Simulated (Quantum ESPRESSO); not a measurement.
```
Cs2InTlF6
1.0
    0.00000     4.82113     4.82113
    4.82113     0.00000     4.82113
    4.82113     4.82113     0.00000
Cs Tl In F
2 1 1 6
Direct
  0.75000   0.75000   0.75000
  0.25000   0.25000   0.25000
  0.00000   0.00000   0.00000
  0.50000   0.50000   0.50000
  0.71966   0.28034   0.28034
  0.28034   0.71966   0.71966
  0.28034   0.71966   0.28034
  0.71966   0.28034   0.71966
  0.28034   0.28034   0.71966
  0.71966   0.71966   0.28034
```
Geometry: a computed entry of the Materials Project; it was not checked against measured cells. It is Cs2TlInF6 in Fm-3m; whether this form has been observed was not checked. Stability against distortions was not tested.

A lattice sum over point charges, one formal value an element (Cs +1, Tl +1, In +3, F -1), with no Sternheimer factor, costs far less than a self-consistent run. Taken along the main axis of each site's self-consistent tensor, it gives:

| site | V along that axis, point charges (a.u.) |
|---|---|
| F (atoms 5, 6, 7, 8, 9, 10) | 0.079 |

How do the values of PBE PAW (JTH datasets; density from pw.x of a modified build of Quantum ESPRESSO, gradients reconstructed from it by a script) compare?


| site | Vzz, PAW (a.u.) | PAW over point charges |
|---|---|---|
| F | 0.876 | 11 |
  Cores are frozen. Against all-electron runs on small test molecules, this scheme's |Vzz| missed by −6 to +4 % (−29 % in KF) on F.
